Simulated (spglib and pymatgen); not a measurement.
Film: TaNi3, Pmmn, origin choice 1 (No. 59), a = 4.2069 Å, b = 5.0674 Å, c = 4.5083 Å, α = β = γ = 90.00°.

Substrate: CaF2, Fm-3m (No. 225), a = b = c = 5.5160 Å, α = β = γ = 90.00°; face (110).

Q: How well do low-index faces of TaNi3 match CaF2 (110)? Give a small common cell within about 3 % in length and 1 % in angle.

A: One answer among several that fit: lattice matching after Zur and McGill, cells up to 250 Å², about 3 % in length and 1 % in angle, strain as put on the film; geometry alone, chemistry at the interface ignored.

```csv
film face,film meshes,substrate meshes,area (Å²),side 1 (Å),side 2 (Å),angle (°),strain 1 (%),strain 2 (%)
(100),none,–,–,–,–,–,–,–
(010),9,8,172.1,13.51,13.51,70.5,+0.8,-0.1
(001),4,4,86.1,6.76,12.94,80.0,+2.6,-1.8
(110),6,8,172.1,13.51,13.51,70.5,-0.1,-3.0
```

CaF2: The structure is the DFT-relaxed one (GGA, GGA+U or r2SCAN) of Materials Project entry mp-2741.

Coordinates from mp-891 of the Materials Project (computed, not measured). Worked out with spglib and pymatgen to 0.01 Å.
